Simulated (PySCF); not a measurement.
Gas-phase reaction: 4 SOF₂ + S₂ = 4 SO + 2 SF₄

Energies from PySCF (xtb for GFN2), thermal terms from the rigid-rotor harmonic-oscillator model, ideal gas at 1 bar. 'Table' is the NASA 1993 thermochemical table (part measured, part estimated). After a fit of one offset per element over all species, the range-separated, M06-2X, PBE0/def2-QZVP and CCSD(T)/def2-TZVPP enthalpies, where run, lie to one side of the table for SOF₂ (-46 kJ/mol): a fault of the table's entry, another state or a shared error of the levels is possible; this was not checked at source. † marks an energy on the PBE0/def2-TZVP geometry and frequencies; other levels use their own. MP2 and CCSD(T) freeze the core. 6-31G* has spherical d functions here. Open shells (unrestricted): S₂ (multiplicity 3), SO (multiplicity 3); the rest are closed-shell singlets. GFN2 has no spin-polarisation term. B3LYP is the form with VWN-RPA correlation. For this reaction the table lies outside the span of B3LYP, CCSD(T), M06-2X, MP2, PBE0, r2SCAN, ωB97M-V, ωB97X-V in their largest bases here; which side is off was not settled. MP2 isn't extrapolated to the basis-set limit. CCSD(T) isn't extrapolated to the basis-set limit. The table's entry may be an old estimate for SOF₂, S₂, SO, SF₄ (not checked at source).

```csv
level,"ΔH°(298 K), kJ"
table,541.0
B3LYP/6-31G*,(withheld)
B3LYP/def2-TZVP†,635.7
CCSD(T)/def2-TZVPP†,(withheld)
GFN2-xTB,(withheld)
HF/def2-TZVP†,484.1
MP2/def2-TZVPP†,726.4
PBE0/def2-QZVP†,674.4
r2SCAN/def2-TZVP†,648.6
ωB97X-V/def2-TZVP†,(withheld)
```

Question: Fill in the missing entries.

Answer: 
- B3LYP/6-31G*, ΔH°(298 K), kJ: 542.7
- CCSD(T)/def2-TZVPP†, ΔH°(298 K), kJ: 664.8
- GFN2-xTB, ΔH°(298 K), kJ: 800.3
- ωB97X-V/def2-TZVP†, ΔH°(298 K), kJ: 675.6
